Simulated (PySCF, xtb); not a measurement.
BH3Na, SMILES [BH3-][Na], charge -1.

GFN2-xTB (xtb) at its own geometry gives an orbital gap of 1.47 eV.

Geometry: B3LYP-D3(BJ)/def2-TZVPD.

### Question
What does PBE/def2-TZVPD run with PySCF give? (Estimate from the structure and the level; the computed values follow.)

### Answer
gap 0.86 eV (levels 0.87 and 1.73 eV).
